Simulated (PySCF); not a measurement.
H2I2Si, charge -1, doublet, geometry from GFN2-xTB (a state made from the parent by changing its charge; the spin is typed, not shown lowest) (core potentials on I). Base run: HF/def2-SVP (PySCF).

Here is a job for PySCF.
```python
from pyscf import gto, scf

mol = gto.Mole()
mol.atom = '''
    Si   -0.00024782   -0.26846674    0.00989948
    I     2.69655740    0.05306073   -0.01444669
    I    -2.69645401    0.05895204    0.01031632
    H     0.00456522   -1.04473056    1.24278611
    H    -0.00657583   -1.13341199   -1.16246897
'''
mol.basis = 'def2-svp'
mol.ecp = {'I': 'def2-svp'}
mol.charge = -1
mol.spin = 1
mol.verbose = 4
mol.build()

mf = scf.UHF(mol)
mf.kernel()
mf.analyze()
```

The base run was repeated with changes; each row names its change, and settings that it needs were set with it.

| change | basis functions | E (Eh) | HOMO (eV) |
|---|---|---|---|
| base | 80 | -883.41071 | -3.52 |
| basis = x2c-SVPall; relativity = none (without mol.ecp = {'I': 'def2-svp'}) | 100 | -13739.19375 | -4.08 |
| basis = x2c-TZVPall; relativity = none (without mol.ecp = {'I': 'def2-svp'}) | 169 | -13817.88546 | -3.49 |
| basis = ANO-RCC-VDZP; relativity = none (without mol.ecp = {'I': 'def2-svp'}) | 114 | -13638.99499 | -4.31 |
| basis = ANO-RCC-VDZP; relativity = spin-free X2C (without mol.ecp = {'I': 'def2-svp'}) | 114 | -14516.14938 | -3.62 |
| basis = x2c-TZVPall; relativity = spin-free X2C; nucleus = Gaussian (with mol.nucmod = 'G'; without mol.ecp = {'I': 'def2-svp'}) | 169 | -14516.13582 | -3.45 |
| basis = x2c-TZVPall; relativity = spin-free X2C (without mol.ecp = {'I': 'def2-svp'}) | 169 | -14516.53995 | -3.45 |
| basis = ANO-RCC-VDZP; relativity = spin-free X2C; nucleus = Gaussian (with mol.nucmod = 'G'; without mol.ecp = {'I': 'def2-svp'}) | 114 | -14515.67234 | -3.62 |
| basis = x2c-SVPall; relativity = spin-free X2C (without mol.ecp = {'I': 'def2-svp'}) | 100 | -14514.84864 | -3.36 |
| basis = x2c-SVPall; relativity = spin-free X2C; nucleus = Gaussian (with mol.nucmod = 'G'; without mol.ecp = {'I': 'def2-svp'}) | 100 | -14514.49166 | -3.36 |

Absolute energies of different levels of theory aren't comparable as measures of quality.

Open shells are given as the SCF converged; they aren't shown to be the lowest states, and a large step between rows can be another state.

Basis sets contracted for a relativistic Hamiltonian are a mismatch without it, so the rows without relativity aren't non-relativistic limits. No row has spin-orbit coupling; sets with core potentials leave out the core electrons.
